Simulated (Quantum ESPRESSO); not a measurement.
Output of a Quantum ESPRESSO run (abridged):

```
     Message from routine setup:
     using ibrav=0 with symmetry is DISCOURAGED, use correct ibrav instead
     G-vector sticks info
     --------------------
     sticks:   dense  smooth     PW     G-vecs:    dense   smooth      PW
     Sum        1039     847    253                22227    16049    2685

     bravais-lattice index     =            0
     lattice parameter (alat)  =       8.7128  a.u.
     unit-cell volume          =     467.6870 (a.u.)^3
     number of atoms/cell      =            3
     number of atomic types    =            2
     number of electrons       =        24.00
     number of Kohn-Sham states=           16
     kinetic-energy cutoff     =      40.0000  Ry
     charge density cutoff     =     200.0000  Ry
     scf convergence threshold =      1.0E-08
     mixing beta               =       0.7000
     number of iterations used =            8  plain     mixing
     Exchange-correlation=  SLA  PW   PBX  PBC
                           (   1   4   3   4   0   0   0)

     crystal axes: (cart. coord. in units of alat)
               a(1) = (   0.000000   0.707107   0.707107 )
               a(2) = (   0.707107   0.000000   0.707107 )
               a(3) = (   0.707107   0.707107   0.000000 )

     reciprocal axes: (cart. coord. in units 2 pi/alat)
               b(1) = ( -0.707107  0.707107  0.707107 )
               b(2) = (  0.707107 -0.707107  0.707107 )
               b(3) = (  0.707107  0.707107 -0.707107 )

     ./na_pbe_v1.5.uspp.F.UPF
     Pseudo is Ultrasoft, Zval =  9.0
     Using radial grid of  819 points,  5 beta functions with:
     Q(r) pseudized with  8 coefficients,  rinner =    1.250   1.250   1.250
                                                       1.250   1.250

     ./s_pbe_v1.4.uspp.F.UPF
     Pseudo is Ultrasoft + core correction, Zval =  6.0
     Using radial grid of  907 points,  6 beta functions with:
     Q(r) pseudized with  8 coefficients,  rinner =    1.300   1.300   1.300
                                                       1.300   1.300

     atomic species   valence    mass     pseudopotential
     Na                9.00    22.98980     Na( 1.00)
     S                 6.00    32.06000     S ( 1.00)

     48 Sym. Ops., with inversion, found

   Cartesian axes

     site n.     atom                  positions (alat units)
         1        Na     tau(   1) = (   0.3535534   0.3535534   0.3535534  )
         2        Na     tau(   2) = (   1.0606602   1.0606602   1.0606602  )
         3        S      tau(   3) = (   0.0000000   0.0000000   0.0000000  )

     number of k points=    20  Fermi-Dirac smearing, width (Ry)=  0.0015
                       cart. coord. in units 2pi/alat
        k(    1) = (   0.0000000   0.0000000   0.0000000), wk =   0.0058309
        k(    2) = (   0.1010153   0.1010153  -0.1010153), wk =   0.0466472
        k(    3) = (   0.2020305   0.2020305  -0.2020305), wk =   0.0466472
   [... 17 lines left out ...]

     Dense  grid:    22227 G-vectors     FFT dimensions: (  40,  40,  40)

     Smooth grid:    16049 G-vectors     FFT dimensions: (  36,  36,  36)

     Initial potential from superposition of free atoms

     starting charge      23.9874, renormalised to      24.0000

     Self-consistent Calculation

     iteration #  1     ecut=    40.00 Ry     beta= 0.70
     Davidson diagonalization with overlap
     ethr =  1.00E-02,  avg # of iterations =  5.5

     Threshold (ethr) on eigenvalues was too large:
     Diagonalizing with lowered threshold

     Davidson diagonalization with overlap
     ethr =  8.75E-04,  avg # of iterations =  1.4

     total energy              =    -214.95113436 Ry
     estimated scf accuracy    <       0.20572441 Ry

     iteration #  2     ecut=    40.00 Ry     beta= 0.70
     Davidson diagonalization with overlap
     ethr =  8.57E-04,  avg # of iterations =  2.0

     total energy              =    -215.00641964 Ry
     estimated scf accuracy    <       0.10037488 Ry

     iteration #  3     ecut=    40.00 Ry     beta= 0.70
     Davidson diagonalization with overlap
     ethr =  4.18E-04,  avg # of iterations =  2.0

     total energy              =    -215.02607744 Ry
     estimated scf accuracy    <       0.00112029 Ry

   [... 4 blocks of this kind left out ...]

     iteration #  8     ecut=    40.00 Ry     beta= 0.70
     Davidson diagonalization with overlap
     ethr =  2.38E-10,  avg # of iterations =  4.0

     total energy              =    -215.02623441 Ry
     estimated scf accuracy    <       0.00000002 Ry

     iteration #  9     ecut=    40.00 Ry     beta= 0.70
     Davidson diagonalization with overlap
     ethr =  7.55E-11,  avg # of iterations =  2.0

     End of self-consistent calculation

          k = 0.0000 0.0000 0.0000 (  1989 PWs)   bands (ev):

   -48.3462 -48.3340 -20.2971 -20.2971 -20.2971 -20.2420 -20.2420 -20.2420
    -8.2139   1.9388   1.9388   1.9388   4.4562   9.7018   9.7018   9.7019

          k = 0.1010 0.1010-0.1010 (  1995 PWs)   bands (ev):

   -48.3456 -48.3345 -20.2953 -20.2945 -20.2945 -20.2462 -20.2449 -20.2449
    -8.1689   1.4750   1.9125   1.9125   5.0554   9.4231   9.8049   9.8049

   [... 18 blocks of this kind left out ...]

     the Fermi energy is     2.3529 ev

!    total energy              =    -215.02623442 Ry
     estimated scf accuracy    <          7.3E-10 Ry
     smearing contrib. (-TS)   =      -0.00000000 Ry
     internal energy E=F+TS    =    -215.02623442 Ry

     The total energy is F=E-TS. E is the sum of the following terms:
     one-electron contribution =    -162.27159840 Ry
     hartree contribution      =      86.60429207 Ry
     xc contribution           =     -37.29880010 Ry
     ewald contribution        =    -102.06012798 Ry

     convergence has been achieved in   9 iterations

     Forces acting on atoms (cartesian axes, Ry/au):

     atom    1 type  1   force =     0.00000000    0.00000000    0.00000000
   [... zero for the other atoms too ...]

     Total force =     0.000000     Total SCF correction =     0.000000

          total   stress  (Ry/bohr**3)                   (kbar)     P=        7.61
   0.00005173  -0.00000000   0.00000000            7.61       -0.00        0.00
  -0.00000000   0.00005173   0.00000000           -0.00        7.61        0.00
   0.00000000   0.00000000   0.00005173            0.00        0.00        7.61

   JOB DONE.
```

### Question
What input produced this log?

### Answer
Other spellings and defaults could give the same log, and not every line can be read from it. The input that was run (DFT, PBE, plane waves, GBRV 1.5 ultrasoft (PBE) pseudopotentials):

```fortran
&CONTROL
    calculation = 'scf'
    prefix = 'na2s'
    outdir = './out'
    pseudo_dir = './'
    tprnfor = .true.
    tstress = .true.
/
&SYSTEM
    ibrav = 0
    nat = 3
    ntyp = 2
    ecutwfc = 40
    ecutrho = 200
    occupations = 'smearing'
    smearing = 'fermi-dirac'
    degauss = 0.00147
/
&ELECTRONS
    conv_thr = 1.0d-8
/
ATOMIC_SPECIES
Na    22.9898  na_pbe_v1.5.uspp.F.UPF
S     32.0600  s_pbe_v1.4.uspp.F.UPF
ATOMIC_POSITIONS {crystal}
Na    0.25000000    0.25000000    0.25000000
Na    0.75000000    0.75000000    0.75000000
S     0.00000000    0.00000000    0.00000000
K_POINTS {automatic}
7 7 7  0 0 0
CELL_PARAMETERS {bohr}
   0.00000000     6.16086621     6.16086621
   6.16086621     0.00000000     6.16086621
   6.16086621     6.16086621     0.00000000
```

The starting cell has typed, rounded lattice constants, without a prior relaxation at this level. Its lattice was rescaled by up to half a per cent.
